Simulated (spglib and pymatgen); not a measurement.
Total pair distribution g(r) of the ideal crystal, all pairs weighted alike, broadened by a Gaussian of σ = 0.08 Å:

```
r (Å) | g(r)
      2.3 |  0.00
      2.4 | # 0.08
      2.5 | ####### 0.78
      2.6 | ################### 2.10
      2.7 | ############### 1.69
      2.8 | #### 0.40
      2.9 |  0.02
      3.0 |  0.00
      3.1 |  0.00
      3.2 |  0.00
      3.3 | # 0.12
      3.4 | ########## 1.12
      3.5 | ############################ 3.05
      3.6 | ############################## 3.33
      3.7 | #################### 2.17
      3.8 | ############## 1.52
      3.9 | ############## 1.54
      4.0 | ############## 1.52
      4.1 | ######### 1.00
      4.2 | ######## 0.84
      4.3 | ############ 1.35
      4.4 | ################ 1.74
      4.5 | ######### 1.01
      4.6 | #### 0.45
      4.7 | # 0.16
      4.8 | #### 0.48
      4.9 | ######### 0.98
      5.0 | ######## 0.84
      5.1 | #### 0.45
      5.2 | ####### 0.74
      5.3 | ############ 1.28
      5.4 | ########## 1.11
      5.5 | ########## 1.10
      5.6 | ########## 1.09
      5.7 | ###### 0.70
      5.8 | ####### 0.73
      5.9 | ######## 0.85
      6.0 | ######## 0.84
```

**Question.** To which candidate does the pair distribution belong?
(A) K2TeBr6, P4/mnc (No. 128), a = b = 7.4560 Å, c = 11.1408 Å, α = β = γ = 90.00°
(B) KTe2F9, P-1 (No. 2), a = 4.6812 Å, b = 9.2467 Å, c = 9.3395 Å, α = 108.82°, β = 95.35°, γ = 96.14°
(C) K3AlTe3, P2₁/c (No. 14), a = 8.6781 Å, b = 14.0392 Å, c = 11.1730 Å, α = γ = 90.00°, β = 127.38°
(D) K3AlH6, P2₁/c (No. 14), a = 5.9751 Å, b = 6.0124 Å, c = 10.3266 Å, α = γ = 90.00°, β = 124.79°

**Answer.** C, K3AlTe3, P2₁/c (No. 14), a = 8.6781 Å, b = 14.0392 Å, c = 11.1730 Å, α = γ = 90.00°, β = 127.38°

Other candidates: K3AlH6, DFT-relaxed, Materials Project mp-24034; KTe2F9, DFT-relaxed, Materials Project mp-29144; K2TeBr6, DFT-relaxed, Materials Project mp-23411.

Coordinates from mp-18378 of the Materials Project (computed, not measured). (spglib and pymatgen; tolerance 0.01 Å.)
